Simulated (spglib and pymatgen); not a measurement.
Tb$_{6}$GaNi$_{2}$: a form to analyse

This cell was written in a non-standard basis with a shifted origin.

```cif
data_Ga2Ni4Tb12
_chemical_formula_sum 'Ga2 Ni4 Tb12'
_space_group_name_H-M_alt 'P 1'
_space_group_IT_number 1
_cell_length_a 8.34357
_cell_length_b 9.31546
_cell_length_c 9.57091
_cell_angle_alpha 90.000
_cell_angle_beta 55.002
_cell_angle_gamma 56.066
loop_
_space_group_symop_operation_xyz
  'x, y, z'
loop_
_atom_site_label
_atom_site_type_symbol
_atom_site_fract_x
_atom_site_fract_y
_atom_site_fract_z
_atom_site_occupancy
Ga1 Ga 0.64094 0.76838 0.16006 1
Ga2 Ga 0.64094 0.26838 0.66006 1
Ni1 Ni 0.64094 0.26838 0.01631 1
Ni2 Ni 0.39914 0.88928 0.78096 1
Ni3 Ni 0.88274 0.64748 0.53916 1
Ni4 Ni 0.64094 0.26838 0.30381 1
Tb1 Tb 0.99644 0.28282 0.98231 1
Tb2 Tb 0.17316 0.50227 0.09058 1
Tb3 Tb 0.99644 0.89844 0.98231 1
Tb4 Tb 0.64094 0.55463 0.84249 1
Tb5 Tb 0.64094 0.98213 0.84249 1
Tb6 Tb 0.17316 0.50227 0.69732 1
Tb7 Tb 0.64094 0.98213 0.47763 1
Tb8 Tb 0.28544 0.25394 0.33781 1
Tb9 Tb 0.64094 0.55463 0.47763 1
Tb10 Tb 0.10872 0.03449 0.22954 1
Tb11 Tb 0.28544 0.63832 0.33781 1
Tb12 Tb 0.10872 0.03449 0.62280 1
```

Problem. Determine the space group and list the independent atoms.

Solution. Orthorhombic, point group mmm, Pearson symbol oI36; the primitive cell holds 18 atoms. Sites, in one of the equivalent choices of origin:

Space group Immm (No. 71); a = 9.3155 Å, b = 9.5709 Å, c = 10.0040 Å, α = 90.00°, β = 90.00°, γ = 90.00°

| atom | site | symmetry | x | y | z |
|---|---|---|---|---|---|
| Tb | 8l | m.. | 0.0000 | 0.3034 | 0.2661 |
| Tb | 8m | .m. | 0.1922 | 0.0000 | 0.3222 |
| Tb | 8n | ..m | 0.2137 | 0.1824 | 0.0000 |
| Ga | 2b | mmm | 0.5000 | 0.0000 | 0.0000 |
| Ga | 2d | mmm | 0.0000 | 0.5000 | 0.0000 |
| Ni | 4h | m2m | 0.0000 | 0.1438 | 0.5000 |
| Ni | 4i | mm2 | 0.0000 | 0.0000 | 0.1209 |

The structure is the DFT-relaxed one (GGA, GGA+U or r2SCAN) of Materials Project entry mp-1188114. Worked out with spglib and pymatgen to 0.01 Å.
